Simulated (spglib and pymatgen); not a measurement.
# Er(Mo3Se4)2: a form to analyse

This cell was written in a non-standard basis with a shifted origin.

```
CELL_PARAMETERS angstrom
      4.76687     2.75215     3.95609
      0.00000   -11.00860    -3.95609
      4.76687    -2.75215    -3.95609
ATOMIC_POSITIONS crystal
  Er 0.74467 0.58314 0.06370
  Mo 0.76329 0.15991 0.71979
  Mo 0.72605 0.00637 0.40761
  Mo 0.40076 0.81600 0.27269
  Mo 0.53568 0.14129 0.08232
  Mo 0.95366 0.02499 0.04508
  Mo 0.08858 0.35028 0.85471
  Se 0.27335 0.34748 0.53501
  Se 0.23613 0.95152 0.93909
  Se 0.86536 0.46006 0.55516
  Se 0.62398 0.70622 0.57224
  Se 0.62006 0.82691 0.94301
  Se 0.86928 0.33937 0.18439
  Se 0.21598 0.81880 0.59238
  Se 0.25321 0.21476 0.18831
```

What is the symmetry of this crystal? Give space group, standard cell and sites.

Trigonal, point group -3, Pearson symbol hR15; the primitive cell holds 15 atoms. Sites, in one of the equivalent choices of origin:

Space group R-3, hexagonal axes (No. 148); a = b = 9.534 Å, c = 11.868 Å, α = β = 90.00°, γ = 120.00°

```
atom  site  symmetry       x       y       z
----  ----  --------  ------  ------  ------
Er      3a       -3.  0.0000  0.0000  0.0000
Mo     18f         1  0.0185  0.1719  0.4047
Se      6c        3.  0.0000  0.0000  0.2357
Se     18f         1  0.3808  0.0070  0.2508
```

The structure is the DFT-relaxed one (GGA, GGA+U or r2SCAN) of Materials Project entry mp-1104287. Analysis: spglib and pymatgen, 0.01 Å.
